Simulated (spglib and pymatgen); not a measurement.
# Ce₅O₉ in P-1

```cif
data_Ce10O18
_chemical_formula_sum 'Ce10 O18'
_space_group_name_H-M_alt 'P-1'
_space_group_IT_number 2
_space_group_name_Hall '-P 1'
_cell_length_a 6.74189
_cell_length_b 7.77802
_cell_length_c 8.69359
_cell_angle_alpha 76.981
_cell_angle_beta 74.689
_cell_angle_gamma 73.302
loop_
_atom_site_label
_atom_site_type_symbol
_atom_site_symmetry_multiplicity
_atom_site_Wyckoff_symbol
_atom_site_fract_x
_atom_site_fract_y
_atom_site_fract_z
_atom_site_occupancy
Ce1 Ce 2 i 0.10380 0.14540 0.29930 1
Ce2 Ce 2 i 0.12940 0.64110 0.31100 1
Ce3 Ce 2 i 0.70430 0.06550 0.08430 1
Ce4 Ce 2 i 0.52190 0.24520 0.48040 1
Ce5 Ce 2 i 0.71010 0.53740 0.08740 1
O1 O 2 i 0.03170 0.47670 0.16430 1
O2 O 2 i 0.02820 0.92400 0.16140 1
O3 O 2 i 0.17270 0.34150 0.46820 1
O4 O 2 i 0.48660 0.56690 0.34020 1
O5 O 2 i 0.36010 0.64590 0.05430 1
O6 O 2 i 0.76120 0.24910 0.23580 1
O7 O 2 i 0.14930 0.84730 0.46020 1
O8 O 2 i 0.32520 0.16040 0.03290 1
O9 O 2 i 0.47840 0.02480 0.33360 1
```

Task: Do the factor-group analysis of the Γ-point phonons.

Result: Point group -1, 28 atoms in the primitive cell, 84 modes. Γ = 42Ag + 42Au. Acoustic: 3Au. IR active: 39Au. Raman active: 42Ag. Silent: none. (Labels as in phonopy's character tables, standard setting.)

The structure is the DFT-relaxed one (GGA, GGA+U or r2SCAN) of Materials Project entry mp-32613. (spglib and pymatgen; tolerance 0.01 Å.)
